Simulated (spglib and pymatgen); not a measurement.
Simulated powder pattern, Co Kα, λ = 1.79026 Å (kinematic, ideal powder, no thermal factors, no anomalous dispersion; the 14 strongest lines at most, above 1 %, up to 2θ = 90°):

```csv
2θ (°),I/Imax (%)
20.97,16
24.26,3.6
34.58,100
40.79,3.1
42.69,28
49.71,48
56.06,2.7
61.96,36
66.18,3.3
72.94,28
76.87,2.2
78.17,1.8
83.30,19
88.37,8.1
```

Task: Pick the candidate that matches the pattern.
(A) Rb2NaCrF6, Fm-3m (No. 225), a = b = c = 8.5919 Å, α = β = γ = 90.00°
(B) Rb2NaRhF6, Fm-3m (No. 225), a = b = c = 8.6652 Å, α = β = γ = 90.00°
(C) Rb2NaNiF6, Fm-3m (No. 225), a = b = c = 8.5189 Å, α = β = γ = 90.00°
(D) Rb2NaGaF6, Fm-3m (No. 225), a = b = c = 8.5691 Å, α = β = γ = 90.00°

Result: C, Rb2NaNiF6, Fm-3m (No. 225), a = b = c = 8.5189 Å, α = β = γ = 90.00°

Other candidates: Rb2NaCrF6, DFT-relaxed, Materials Project mp-560936; Rb2NaGaF6, DFT-relaxed, Materials Project mp-989400; Rb2NaRhF6, DFT-relaxed, Materials Project mp-14038.

Structure: Materials Project mp-556353, relaxed with DFT. (spglib and pymatgen; tolerance 0.01 Å.)
